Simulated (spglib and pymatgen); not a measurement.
## Ba₂CaV₂CoF₁₄: one structure

```cif
data_Ba8Ca4Co4F56V8
_chemical_formula_sum 'Ba8 Ca4 V8 Co4 F56'
_space_group_name_H-M_alt 'C2/c'
_space_group_IT_number 15
_space_group_name_Hall '-C 2yc'
_cell_length_a 13.91581
_cell_length_b 5.42917
_cell_length_c 15.26526
_cell_angle_alpha 90.000
_cell_angle_beta 91.179
_cell_angle_gamma 90.000
loop_
_atom_site_label
_atom_site_type_symbol
_atom_site_symmetry_multiplicity
_atom_site_Wyckoff_symbol
_atom_site_fract_x
_atom_site_fract_y
_atom_site_fract_z
_atom_site_occupancy
Ba1 Ba 8 f 0.19020 0.04760 0.62060 1
Ca1 Ca 4 e 0.00000 0.44150 0.25000 1
V1 V 8 f 0.38190 0.49400 0.12290 1
Co1 Co 4 b 0.00000 0.50000 0.00000 1
F1 F 8 f 0.16300 0.20870 0.27670 1
F2 F 8 f 0.41890 0.30560 0.01390 1
F3 F 8 f 0.37400 0.21210 0.20140 1
F4 F 8 f 0.12230 0.29370 0.45290 1
F5 F 8 f 0.01100 0.08530 0.15890 1
F6 F 8 f 0.25060 0.44320 0.08390 1
F7 F 8 f 0.05740 0.58070 0.12220 1
```

**Question.** Compute the powder pattern for Mo Kα radiation (λ = 0.71073 Å).

**Answer.** Simulated powder pattern, Mo Kα, λ = 0.71073 Å (kinematic, ideal powder, no thermal factors, no anomalous dispersion; the 30 strongest lines at most, above 1 %, up to 2θ = 45°):

| 2θ (°) | I/Imax (%) | hkl |
|---|---|---|
| 9.64 | 10 | (-1 1 2) |
| 9.70 | 24 | (112) |
| 10.69 | 27 | (004) |
| 11.57 | 100 | (310) |
| 12.09 | 26 | (-2 0 4) |
| 12.30 | 17 | (204) |
| 12.67 | 27 | (-3 1 2) |
| 12.79 | 11 | (-4 0 2) |
| 12.99 | 17 | (402) |
| 13.35 | 34 | (-1 1 4) |
| 13.45 | 29 | (114) |
| 15.04 | 23 | (020) |
| 15.65 | 11 | (-3 1 4) |
| 17.07 | 11 | (222)+(023) |
| 17.22 | 19 | (206) |
| 18.11 | 16 | (223) |
| 18.33 | 11 | (-6 0 2) |
| 18.49 | 26 | (024) |
| 18.54 | 24 | (602) |
| 19.34 | 13 | (-2 2 4)+(421) |
| 19.53 | 22 | (-5 1 4) |
| 19.69 | 14 | (-3 1 6) |
| 19.93 | 11 | (422) |
| 21.47 | 15 | (008) |
| 22.71 | 17 | (712) |
| 23.79 | 11 | (-6 2 2) |
| 24.29 | 16 | (-3 1 8) |
| 24.62 | 17 | (318) |
| 26.32 | 14 | (028) |
| 28.60 | 11 | (626) |

Structure: Materials Project mp-1203415, relaxed with DFT. Worked out with spglib and pymatgen to 0.01 Å.
